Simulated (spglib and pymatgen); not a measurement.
## PrMgPd in P-62m

```cif
data_Mg3Pd3Pr3
_chemical_formula_sum 'Pr3 Mg3 Pd3'
_space_group_name_H-M_alt 'P-62m'
_space_group_IT_number 189
_space_group_name_Hall 'P -6 -2'
_cell_length_a 7.68711
_cell_length_b 7.68711
_cell_length_c 4.10597
_cell_angle_alpha 90.000
_cell_angle_beta 90.000
_cell_angle_gamma 120.000
loop_
_atom_site_label
_atom_site_type_symbol
_atom_site_symmetry_multiplicity
_atom_site_Wyckoff_symbol
_atom_site_fract_x
_atom_site_fract_y
_atom_site_fract_z
_atom_site_occupancy
Pr1 Pr 3 g 0.41580 0.41580 0.50000 1
Mg1 Mg 3 f 0.00000 0.23579 0.00000 1
Pd1 Pd 2 c 0.33333 0.66667 0.00000 1
Pd2 Pd 1 b 0.00000 0.00000 0.50000 1
```

Problem. Describe the stacking of atomic layers parallel to (001) and the surface mesh of an ideal cut.

Solution. Surface mesh 7.687 Å × 7.687 Å, angle 120.0°, area 51.17 Å². The stacking repeats (up to a lateral shift) every 4.106 Å. Layers (atoms within 0.1 Å grouped), per mesh:

| layer | height (Å) | atoms | gap to next (Å) |
|---|---|---|---|
| 1 | 0.00 | Pd Pr3 | 2.05 |
| 2 | 2.05 | Mg3 Pd2 | 2.05 |

The structure is the DFT-relaxed one (GGA, GGA+U or r2SCAN) of Materials Project entry mp-1080740. Analysis: spglib and pymatgen, 0.01 Å.
